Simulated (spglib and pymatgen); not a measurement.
```
CELL_PARAMETERS angstrom
      6.77759     0.00000     0.00000
     -3.38879     5.86957     0.00000
      0.00000     0.00000     3.30443
ATOMIC_POSITIONS crystal
  Ti 0.23861 0.00000 0.50000
  Ti 0.76139 0.76139 0.50000
  Ti 0.00000 0.23861 0.50000
  Ti 0.59976 0.00000 0.00000
  Ti 0.40024 0.40024 0.00000
  Ti 0.00000 0.59976 0.00000
  Si 0.33333 0.66667 0.50000
  Si 0.66667 0.33333 0.50000
  B  0.00000 0.00000 0.00000
```

**Question.** What is the symmetry of this crystal? Give space group, standard cell and sites.

**Answer.** Hexagonal, point group -6m2, Pearson symbol hP9; the primitive cell holds 9 atoms. Sites, in one of the equivalent choices of origin:

Space group P-62m (No. 189); a = 6.7776 Å, b = 6.7776 Å, c = 3.3044 Å, α = 90.00°, β = 90.00°, γ = 120.00°

```tsv
atom	site	symmetry	x	y	z
Ti	3g	m2m	0.7614	0.7614	0.5000
Ti	3f	m2m	0.0000	0.5998	0.0000
Si	2d	-6..	0.3333	0.6667	0.5000
B	1a	-62m	0.0000	0.0000	0.0000
```

Structure: Materials Project mp-11750, relaxed with DFT. By spglib and pymatgen, symprec 0.01 Å.
